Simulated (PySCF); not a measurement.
Si(H)2(Cl)(OH) (ClH3OSi), SMILES O[SiH2]Cl. Geometry optimised at r2SCAN-D4/def2-TZVP. The values are those of a single conformer.

PySCF with TDDFT-PBE0/def2-SVPD puts the lowest singlet excitations at 7.48, 7.86, 8.04, 8.32, 8.43, 8.58 eV.

What are the lowest excitation roots from ADC(2)/aug-cc-pVDZ in PySCF 2.14.0? (The exact figures need the calculation; the answer reports its results.)

7.58, 8.03, 8.23, 8.53, 8.60, 8.66 eV. S1 differs by 0.09 eV (second minus first; roots are paired by order, and the bases may differ).
